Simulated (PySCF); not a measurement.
Gas-phase reaction: 4 C3H4 (propyne) + 4 H2 → 3 C4H8 (isobutene)

Computed with PySCF (xtb for GFN2) and rigid-rotor harmonic-oscillator thermochemistry at 1 bar. The comparison is the NASA 1993 polynomial table, which mixes measured and estimated data. † marks an energy on the PBE0/def2-TZVP geometry and frequencies; other levels use their own. MP2 and CCSD(T) freeze the core. 6-31G* has spherical d functions here. All species are closed-shell singlets. B3LYP is the form with VWN-RPA correlation. MP2 isn't extrapolated to the basis-set limit; its ΔH°(298 K) is -822.4 kJ in def2-SVP and -781.4 kJ in def2-TZVPP. CCSD(T) isn't extrapolated to the basis-set limit. The harmonic model lacks anharmonicity and excited electronic states, which grow with temperature; levels with a mode under 35 cm⁻¹ are left out. Internal rotation in C4H8 (isobutene) is treated as a harmonic vibration of one conformer, which makes the entropy rough.

```
level               ΔH°(298 K), kJ  minus table  ΔG°(600 K), kJ
------------------  --------------  -----------  --------------
table                       -789.3            -          -397.9
B3LYP/def2-TZVP†            -755.4         33.9          -362.6
BLYP/def2-TZVP†             -677.3        112.0          -284.5
CCSD(T)/def2-SVP†           -842.3        -53.0          -449.5
GFN2-xTB                    -856.5        -67.2          -467.1
HF/6-31G*                   -832.6        -43.3          -441.3
HF/def2-TZVP†               -765.6         23.7          -372.7
MP2/def2-SVP†               -822.4        -33.1          -429.6
PBE/def2-TZVP†              -815.0        -25.7          -422.2
PBE0/def2-SVP†              -945.6       -156.3          -552.8
ωB97M-V/def2-TZVP†          -820.7        -31.4          -427.9
```
